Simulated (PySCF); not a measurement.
Gas-phase reaction: TiCl2(OH)2 → TiO2 + Cl2 + H2

Method: PySCF energies (xtb for GFN2) plus ideal-gas RRHO corrections (1 bar). † marks an energy on the PBE0/def2-TZVP geometry and frequencies; other levels use their own. CCSD(T) freezes the core. 6-31G* has spherical d functions here. All species are closed-shell singlets. B3LYP is the form with VWN-RPA correlation. TiCl2(OH)2: computed as isolated molecules; such fragments, hydroxides, amides, oligomers or adducts are transient or little studied in the gas. CCSD(T) isn't extrapolated to the basis-set limit. The harmonic model lacks anharmonicity and excited electronic states, which grow with temperature; levels with a mode under 35 cm⁻¹ are left out. Soft modes under 120 cm⁻¹ make the harmonic entropy rough for TiCl2(OH)2. Warning, large T1 diagnostic: TiCl2(OH)2, TiO2 (CCSD(T)/def2-SVP†). Warning, point group unlike the PBE0 one: TiCl2(OH)2 (GFN2-xTB).

```tsv
level	ΔE electronic, kJ	ΔH°(298 K), kJ	ΔS°(298 K), J/K	ΔG°(800 K), kJ
B3LYP/6-31G*	745	721	233	539
BLYP/def2-TZVP†	697	671	230	492
CCSD(T)/def2-SVP†	771	746	230	567
GFN2-xTB	957	929	243	739
PBE/def2-TZVP†	718	692	230	513
PBE0/def2-QZVP†	777	751	230	572
ωB97X-V/def2-TZVP†	775	749	230	570
```
ΔH° is lowest at BLYP/def2-TZVP† and highest at GFN2-xTB. No reference value is set beside these.
